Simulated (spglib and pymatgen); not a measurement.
Total pair distribution g(r) of the ideal crystal, all pairs weighted alike, broadened by a Gaussian of σ = 0.08 Å:

(r (Å), g(r)): (2.0, 0.00); (2.1, 0.06); (2.2, 0.87); (2.3, 2.50); (2.4, 1.51); (2.5, 0.19); (2.6, 0.01); (2.7, 0.20); (2.8, 1.63); (2.9, 3.69); (3.0, 3.84); (3.1, 2.51); (3.2, 0.61); (3.3, 0.10); (3.4, 0.19); (3.5, 0.12); (3.6, 0.07); (3.7, 0.34); (3.8, 0.73); (3.9, 1.64); (4.0, 2.70); (4.1, 1.22); (4.2, 0.55); (4.3, 1.05); (4.4, 0.62); (4.5, 0.29); (4.6, 0.78); (4.7, 0.74); (4.8, 0.45); (4.9, 1.27); (5.0, 1.84); (5.1, 0.99); (5.2, 0.50); (5.3, 0.53); (5.4, 0.83); (5.5, 1.89); (5.6, 1.49); (5.7, 0.39); (5.8, 0.48); (5.9, 1.09); (6.0, 1.19)

Q: To which candidate does the pair distribution belong?
A. Tm(Ni2As)2, P4₂/mnm (No. 136), a = b = 7.1637 Å, c = 3.7190 Å, α = β = γ = 90.00°
B. TmNiAs, P6₃/mmc (No. 194), a = b = 4.0026 Å, c = 15.0162 Å, α = β = 90.00°, γ = 120.00°
C. TmCdNi4, F-43m (No. 216), a = b = c = 6.9182 Å, α = β = γ = 90.00°
D. TmNiC2, Amm2 (No. 38), a = 3.4937 Å, b = 4.4669 Å, c = 5.9349 Å, α = β = γ = 90.00°

A: B, TmNiAs, P6₃/mmc (No. 194), a = b = 4.0026 Å, c = 15.0162 Å, α = β = 90.00°, γ = 120.00°

Other candidates: TmNiC2, DFT-relaxed, Materials Project mp-4037; TmCdNi4, DFT-relaxed, Materials Project mp-1072553; Tm(Ni2As)2, DFT-relaxed, Materials Project mp-1104519.

Structure: Materials Project mp-1207672, relaxed with DFT. Analysis: spglib and pymatgen, 0.01 Å.
